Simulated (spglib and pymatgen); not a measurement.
Space group C2/m (No. 12); a = 5.541 Å, b = 7.721 Å, c = 8.493 Å, α = 90.00°, β = 97.99°, γ = 90.00°

```
atom  site  symmetry       x       y       z
----  ----  --------  ------  ------  ------
Ge      4i         m  0.2271  0.0000  0.7073
Pd      4h         2  0.5000  0.3127  0.5000
Pd      8j         1  0.0337  0.2413  0.1735
Pd      4i         m  0.3445  0.0000  0.3529
Pd      4i         m  0.2553  0.0000  0.0060
```

**Question.** Expand the sites to the full conventional cell.

**Answer.** 24 atoms, in fractional coordinates:

```
atom       x       y       z
----  ------  ------  ------
Ge    0.2271  0.0000  0.7073
Ge    0.2729  0.5000  0.2927
Ge    0.7271  0.5000  0.7073
Ge    0.7729  0.0000  0.2927
Pd    0.0000  0.1873  0.5000
Pd    0.0000  0.8127  0.5000
Pd    0.5000  0.3127  0.5000
Pd    0.5000  0.6873  0.5000
Pd    0.0337  0.2413  0.1735
Pd    0.0337  0.7587  0.1735
Pd    0.4663  0.2587  0.8265
Pd    0.4663  0.7413  0.8265
Pd    0.5337  0.2587  0.1735
Pd    0.5337  0.7413  0.1735
Pd    0.9663  0.2413  0.8265
Pd    0.9663  0.7587  0.8265
Pd    0.1555  0.5000  0.6471
Pd    0.3445  0.0000  0.3529
Pd    0.6555  0.0000  0.6471
Pd    0.8445  0.5000  0.3529
Pd    0.2447  0.5000  0.9940
Pd    0.2553  0.0000  0.0060
Pd    0.7447  0.0000  0.9940
Pd    0.7553  0.5000  0.0060
```

Structure: Materials Project mp-1103057, relaxed with DFT. Analysis: spglib and pymatgen, 0.01 Å.
